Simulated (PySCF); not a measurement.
Gas-phase reaction: ZnI₂ + Br₂ ⇌ Zn + 2 IBr

Computed with PySCF and rigid-rotor harmonic-oscillator thermochemistry at 1 bar. † marks an energy on the PBE0/def2-TZVP geometry and frequencies; other levels use their own. CCSD(T) freezes the core. All species are closed-shell singlets. B3LYP is the form with VWN-RPA correlation. I: scalar-relativistic def2 core potential, no spin-orbit coupling. Br, Zn: all electrons, no relativistic terms. CCSD(T) isn't extrapolated to the basis-set limit; its ΔH°(298 K) is 268.7 kJ in def2-SVP and 135.9 kJ in def2-TZVPP. The harmonic model lacks anharmonicity and excited electronic states, which grow with temperature; levels with a mode under 35 cm⁻¹ are left out. Soft modes under 120 cm⁻¹ make the harmonic entropy rough for ZnI₂.

```tsv
level	ΔE electronic, kJ	ΔH°(298 K), kJ	ΔS°(298 K), J/K	ΔG°(1800 K), kJ
B3LYP/def2-TZVP†	235	234	116	30
CCSD(T)/def2-SVP†	270	269	116	65
CCSD(T)/def2-TZVPP†	138	136	116	-67
PBE/def2-SVP	279	277	116	74
PBE/def2-TZVP†	245	244	116	40
PBE0/def2-QZVP†	275	273	116	70
PBE0/def2-SVP†	302	301	116	97
ωB97M-V/def2-TZVP†	271	270	116	66
ωB97X-V/def2-TZVP†	285	284	116	80
```
ΔH° is lowest at CCSD(T)/def2-TZVPP† and highest at PBE0/def2-SVP†. No reference value is set beside these.
